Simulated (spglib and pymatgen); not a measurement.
Film: LiErGe, P-62m (No. 189), a = b = 6.9721 Å, c = 4.1952 Å, α = β = 90.00°, γ = 120.00°.

Substrate: Al2O3, R-3c, hexagonal axes (No. 167), a = b = 4.8050 Å, c = 13.1162 Å, α = β = 90.00°, γ = 120.00°; face (001).

Task: How well do low-index faces of LiErGe match Al2O3 (001)? Give a small common cell within about 3 % in length and 1 % in angle.

Result: This is not unique; one that fits is lattice matching after Zur and McGill, cells up to 250 Å², about 3 % in length and 1 % in angle, strain as put on the film; geometry alone, chemistry at the interface ignored.

```json
[
 {"film face": "(001)", "film meshes": "none", "substrate meshes": "–", "area (Å²)": "–", "side 1 (Å)": "–", "side 2 (Å)": "–", "angle (°)": "–", "strain 1 (%)": "–", "strain 2 (%)": "–"},
 {"film face": "(100)", "film meshes": "none", "substrate meshes": "–", "area (Å²)": "–", "side 1 (Å)": "–", "side 2 (Å)": "–", "angle (°)": "–", "strain 1 (%)": "–", "strain 2 (%)": "–"},
 {"film face": "(110)", "film meshes": "2", "substrate meshes": "5", "area (Å²)": "100.0", "side 1 (Å)": "8.32", "side 2 (Å)": "12.71", "angle (°)": "70.9", "strain 1 (%)": "-0.8", "strain 2 (%)": "-0.6"},
 {"film face": "(101)", "film meshes": "none", "substrate meshes": "–", "area (Å²)": "–", "side 1 (Å)": "–", "side 2 (Å)": "–", "angle (°)": "–", "strain 1 (%)": "–", "strain 2 (%)": "–"}
]
```

Al2O3: The structure is the DFT-relaxed one (GGA, GGA+U or r2SCAN) of Materials Project entry mp-1143.

Structure: Materials Project mp-13474, relaxed with DFT. By spglib and pymatgen, symprec 0.01 Å.
